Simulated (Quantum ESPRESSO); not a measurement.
Field gradients of Ba2MgH6 from a PBE PAW density (pw.x of a modified build of Quantum ESPRESSO, JTH datasets) with the all-electron reconstruction of Petrilli and co-workers, 30 Ha, k-mesh 5×5×5 through Γ:

```
Ba2MgH6
1.0
    5.71782     0.00000     0.00000
   -2.85891     4.95178     0.00000
    0.00000     0.00000     4.53831
Ba Mg H
2 1 6
Direct
  0.66667   0.33333   0.26704
  0.33333   0.66667   0.73296
  0.00000   0.00000   0.00000
  0.82964   0.65927   0.77533
  0.17037   0.34073   0.22467
  0.34073   0.17036   0.77533
  0.65927   0.82963   0.22467
  0.82964   0.17036   0.77533
  0.17037   0.82963   0.22467
```
Geometry: a computed entry of the Materials Project; it was not checked against measured cells. It is Ba2MgH6 in P-3m1; whether this form has been observed was not checked. Stability against distortions was not tested.

Vzz is the sum of three terms, each taken along its main axis: the smooth valence density, the ions (nucleus and frozen core) with the augmentation charges of all other spheres, and the all-electron minus smooth density in the atom's own sphere. The split hangs on the datasets.  Cores are frozen. Against all-electron runs on small test molecules, this scheme's |Vzz| missed by −3 to +1 % on H. Ba, Mg had no test against all-electron runs. Spin–orbit coupling is left out, a limit on Ba.

| site | smooth valence density | ions and other spheres | own sphere | Vzz (a.u.) |
|---|---|---|---|---|
| Ba (atoms 1, 2) | -0.017 | 0.012 | ___ | ___ |
| Mg (atom 3) | 0.119 | -0.114 | ___ | ___ |
| H (atoms 4, 5, 6, 7, 8, 9) | -0.024 | 0.052 | ___ | ___ |

Question: Some entries are withheld; supply them.

Answer: 
- Ba (atoms 1, 2), own sphere: -0.407
- Ba (atoms 1, 2), Vzz (a.u.): -0.412
- Mg (atom 3), own sphere: 0.086
- Mg (atom 3), Vzz (a.u.): 0.091
- H (atoms 4, 5, 6, 7, 8, 9), own sphere: 0.000
- H (atoms 4, 5, 6, 7, 8, 9), Vzz (a.u.): 0.027
